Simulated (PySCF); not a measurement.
Gas-phase reaction: 3 H3SiOH + SiO2 ⇌ 5 O + 2 Si2H6

Energies from PySCF, thermal terms from the rigid-rotor harmonic-oscillator model, ideal gas at 1 bar. † marks an energy on the PBE0/def2-TZVP geometry and frequencies; other levels use their own. 6-31G* has spherical d functions here. Open shells (unrestricted): O (multiplicity 3); the rest are closed-shell singlets. Spin-orbit splitting is ignored; it lowers the true energy and changes the entropy of O. H3SiOH: computed as isolated molecules; such fragments, hydroxides, amides, oligomers or adducts are transient or little studied in the gas.

LDA/def2-TZVP† gives ΔH°(298 K) = 3020 kJ.

### Question
What do HF/6-31G*, ωB97X-V/def2-TZVP†, PBE0/def2-TZVP give?

### Answer
HF/6-31G*: 1202 kJ; ωB97X-V/def2-TZVP†: 2440 kJ; PBE0/def2-TZVP: 2395 kJ. For scale, ΔH°(298 K) is 3020 kJ at this level, 2486 kJ at ωB97M-V/def2-TZVP†, and runs from 1202 to 3020 kJ over the 19 levels computed.
